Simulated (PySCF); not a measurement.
C₂H₆As, SMILES C[As]C, multiplicity 2. Geometry optimised at PBE-D3(BJ)/def2-SVP. The isomer is the one that the SMILES or the coordinates give; other isomers of the formula were not compared.

Calculation: PBE-D3(BJ)/def2-SVP (PySCF).

Harmonic wavenumbers (cm⁻¹): 115, 140, 215, 563, 566, 717, 729, 747, 874, 1196, 1214, 1372, 1374, 1385, 1389, 2963, 2964, 3060, 3061, 3089, 3089. Rotational constants (GHz): 10.85, 6.708, 4.379; symmetry number 2.

Problem. Work out the zero-point energy and the ideal-gas rigid-rotor harmonic-oscillator thermochemistry at 298.15 K and 1 atm.

Solution. ZPE = ½ Σ hcν = ½ × 30822 cm⁻¹ = 44.06 kcal/mol. H − E(el) = 48.12 kcal/mol. Entropy in cal/(mol K): translation 39.86, rotation 23.05, vibration 10.15, spin 1.38, total 74.44. G − E(el) = 25.93 kcal/mol. Cp = 19.54 cal/(mol K). Modes under 150 cm⁻¹ make the vibrational entropy uncertain.
